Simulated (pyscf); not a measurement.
Single points on ωB97X-D3(BJ)/def2-SVP structures (PySCF, gas phase). MP2 and CC: frozen core, UHF for open shells. ΔMP2 is the change of the MP2 total energy from the triple- to the quadruple-zeta basis.

### Question
What is the homolytic dissociation enthalpy (298 K, CCSD(T)/def2-TZVPP + ΔMP2(QZVPP)) of the Al–O bond of `[OH][Al]([OH])[Cl]`, to OH• + [HO–Al–Cl]•?

### Answer
Al–O to OH• + [HO–Al–Cl]•: 5.58 eV. The radicals are drawn with the spin at the cut bond; how far it spreads was not checked. Other isomers of [HO–Al–Cl]• were not searched in full and may lie lower. The CCSD(T) − MP2 part came from the unnamed code, without density fitting, on the same reference. Left out: the spin-orbit lowering of OH.
